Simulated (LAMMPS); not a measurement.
Simulation of a free Marks decahedron of Cu, 247 atoms, heated at 1e+12 K/s.

Computed with classical MD, pair style eam, the elements' _smf7.eam files (smf7), run in LAMMPS.

```
T (K)  potential energy (eV/atom)
-----  --------------------------
407.4                     -3.1654
448.1                     -3.1594
488.9                     -3.1531
529.6                     -3.1462
570.4                     -3.1402
611.1                     -3.1347
651.8                     -3.1279
692.6                     -3.1204
733.3                     -3.1140
774.1                     -3.1037
814.8                     -3.1002
855.5                     -3.0910
896.3                     -3.0692
937.0                     -3.0225
977.8                     -3.0145
1018                      -3.0009
```

Question: What do the data give for the melting temperature on heating, the largest step of potential energy beyond the harmonic rise?

Answer: Melting shows as the steepest step of the energy. melting temperature on heating: about 920 K (steps of 41 K); largest step of potential energy beyond the harmonic rise: 0.041 eV/atom.
